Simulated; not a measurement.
Related cells compared by their volume per atom.

Cell A: SnAu5 (R32), 6 atoms in the cell; this is a cell whose start was taken from, or built on, an entry of a structure database, and that this text hasn't matched to a measured one, k-point mesh 12×12×12 on the run's own vectors.
```xyz
6
Lattice="-2.5926 4.4904 0.0000 -5.1851 0.0000 0.0000 -2.5926 1.4968 4.8748" Properties=species:S:1:pos:R:3 pbc="T T T"
Sn    -5.1851     5.9873     4.8748
Au    -7.7777     4.4904     4.8169
Au    -2.5926     1.4968     0.0579
Au    -4.3383     4.4603     2.4374
Au    -4.3383     1.5269     2.4374
Au    -6.8787     2.9936     2.4374
```

Cell B: SnAu (NiAs type, P6₃/mmc), 4 atoms in the cell, k-point mesh 12×12×10 on the run's own vectors.
```
AuSn
1.0
    4.41176     0.00000     0.00000
   -2.20588     3.82070     0.00000
    0.00000     0.00000     5.67229
Sn Au
2 2
Cartesian
  2.20588   1.27357   4.25421
  0.00000   2.54713   1.41807
  0.00000   0.00000   2.83614
  0.00000   0.00000   0.00000
```

Plane-wave PAW calculations with the program, its default PAW set. Each column's cells are at rest at that level. No structure search was made; lower ones may exist. The meshes named are those of the closing points.

Values (Å³):

```json
[
 {"system": "A", "PBE": "18.92"},
 {"system": "B", "PBE": "23.90"}
]
```

With PBE the value of B exceeds that of A by 4.98 Å³.
